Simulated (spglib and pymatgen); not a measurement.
Space group P4/mmm (No. 123); a = b = 4.1792 Å, c = 12.0748 Å, α = β = γ = 90.00°

| atom | site | symmetry | x | y | z |
|---|---|---|---|---|---|
| Eu | 2h | 4mm | 0.5000 | 0.5000 | 0.1717 |
| Nb | 1a | 4/mmm | 0.0000 | 0.0000 | 0.0000 |
| Nb | 2g | 4mm | 0.0000 | 0.0000 | 0.3358 |
| Nb | 2e | mmm. | 0.0000 | 0.5000 | 0.5000 |
| O | 4i | 2mm. | 0.0000 | 0.5000 | 0.3204 |
| O | 2g | 4mm | 0.0000 | 0.0000 | 0.1620 |
| O | 2f | mmm. | 0.0000 | 0.5000 | 0.0000 |
| O | 1d | 4/mmm | 0.5000 | 0.5000 | 0.5000 |

**Question.** Do the factor-group analysis of the Γ-point phonons.

**Answer.** Point group 4/mmm, 16 atoms in the primitive cell, 48 modes. Γ = 4A1g + B1g + 5Eg + 8A2u + 3B2u + 11Eu. Acoustic: A2u + Eu. IR active: 7A2u + 10Eu. Raman active: 4A1g + B1g + 5Eg. Silent: 3B2u. (Labels as in phonopy's character tables, standard setting.)

**Question.** Which tensor components does the point group allow?

**Answer.** 
```
Item                                                                                    Value
------------------------  -------------------------------------------------------------------
Point group                                                                             4/mmm
Centre of inversion                                                                       yes
Chiral (Sohncke) group                                                                     no
Spontaneous polarisation                                                            forbidden
Dielectric tensor                                       2 independent; non-zero ε11, ε22, ε33
Piezoelectric tensor                                                                 all zero
Elastic tensor            6 independent; non-zero C11, C12, C13, C22, C23, C33, C44, C55, C66
```

(Cartesian frame: a along x, b in the xy plane; Voigt indices.)

The structure is the DFT-relaxed one (GGA, GGA+U or r2SCAN) of Materials Project entry mp-1213102. Worked out with spglib and pymatgen to 0.01 Å.
